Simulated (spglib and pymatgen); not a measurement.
Simulated powder pattern, Cu Kα1, λ = 1.54056 Å (kinematic, ideal powder, no thermal factors, no anomalous dispersion; the 14 strongest lines at most, above 1 %, up to 2θ = 90°):

```
2θ (°)  I/Imax (%)
------  ----------
25.64           24
28.79          7.5
28.83           16
33.65           11
34.35           26
37.04           21
38.96          100
39.51           34
41.19           18
46.49          8.7
59.72           26
71.30           14
73.63           12
74.00           26
```

Question: To which candidate does the pattern belong?
A. La3Dy, I4/mmm (No. 139), a = b = 5.2335 Å, c = 10.4733 Å, α = β = γ = 90.00°
B. GaSb, P6₃mc (No. 186), a = b = 4.3205 Å, c = 7.1330 Å, α = β = 90.00°, γ = 120.00°
C. DyGa3, P6₃/mmc (No. 194), a = b = 6.1882 Å, c = 22.7902 Å, α = β = 90.00°, γ = 120.00°
D. Dy3Ga5, Pnma (No. 62), a = 11.3659 Å, b = 9.6106 Å, c = 6.1023 Å, α = β = γ = 90.00°

Answer: C, DyGa3, P6₃/mmc (No. 194), a = b = 6.1882 Å, c = 22.7902 Å, α = β = 90.00°, γ = 120.00°

Other candidates: Dy3Ga5, DFT-relaxed, Materials Project mp-1196980; La3Dy, DFT-relaxed, Materials Project mp-972908; GaSb, DFT-relaxed, Materials Project mp-1018059.

Structure: Materials Project mp-1201237, relaxed with DFT. (spglib and pymatgen; tolerance 0.01 Å.)
